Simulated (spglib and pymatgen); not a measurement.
Space group P-62m (No. 189); a = b = 7.564 Å, c = 4.634 Å, α = β = 90.00°, γ = 120.00°

| atom | site | symmetry | x | y | z |
|---|---|---|---|---|---|
| La | 3f | m2m | 0.0000 | 0.5777 | 0.0000 |
| Mg | 3g | m2m | 0.7576 | 0.7576 | 0.5000 |
| Ga | 2d | -6.. | 0.3333 | 0.6667 | 0.5000 |
| Ga | 1a | -62m | 0.0000 | 0.0000 | 0.0000 |

All La atoms are moved by 0.15 Å along [110], the rest is kept.

Give the symmetry of the changed crystal and its independent sites.

Orthorhombic, point group mm2 (order 4, from 12), Pearson symbol oS18. (No energy is implied.) Sites in one of the equivalent settings:

Space group Amm2 (No. 38); a = 4.6339 Å, b = 13.1011 Å, c = 7.5639 Å, α = 90.00°, β = 90.00°, γ = 90.00°

| atom | site | symmetry | x | y | z |
|---|---|---|---|---|---|
| La | 4d | m.. | 0.0000 | 0.2889 | 0.3087 |
| La | 2a | mm2 | 0.0000 | 0.0000 | 0.4421 |
| Mg | 4e | m.. | 0.5000 | 0.1212 | 0.1212 |
| Mg | 2b | mm2 | 0.5000 | 0.5000 | 0.2576 |
| Ga | 4e | m.. | 0.5000 | 0.1667 | 0.5000 |
| Ga | 2a | mm2 | 0.0000 | 0.0000 | 0.0000 |

Coordinates from mp-21509 of the Materials Project (computed, not measured). Worked out with spglib and pymatgen to 0.01 Å.
